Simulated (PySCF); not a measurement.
Gas-phase reaction: 5 C2H5OH = 2 C4H6 (butadiene) + 2 CH4 + 5 H2O

Computed with PySCF and rigid-rotor harmonic-oscillator thermochemistry at 1 bar. The comparison is the NASA 1993 polynomial table, which mixes measured and estimated data. † marks an energy on the PBE0/def2-TZVP geometry and frequencies; other levels use their own. All species are closed-shell singlets. B3LYP is the form with VWN-RPA correlation. For this reaction the table lies outside the span of B3LYP, CCSD(T), M06-2X, MP2, PBE0, r2SCAN, ωB97M-V, ωB97X-V in their largest bases here; which side is off was not settled.

PBE0/def2-TZVP gives ΔH°(298 K) = 134.9 kJ.

### Question
What does B3LYP/def2-TZVP† give, and where does the table lie?

### Answer
B3LYP/def2-TZVP†: 52.2 kJ. Table: 36.4 kJ.
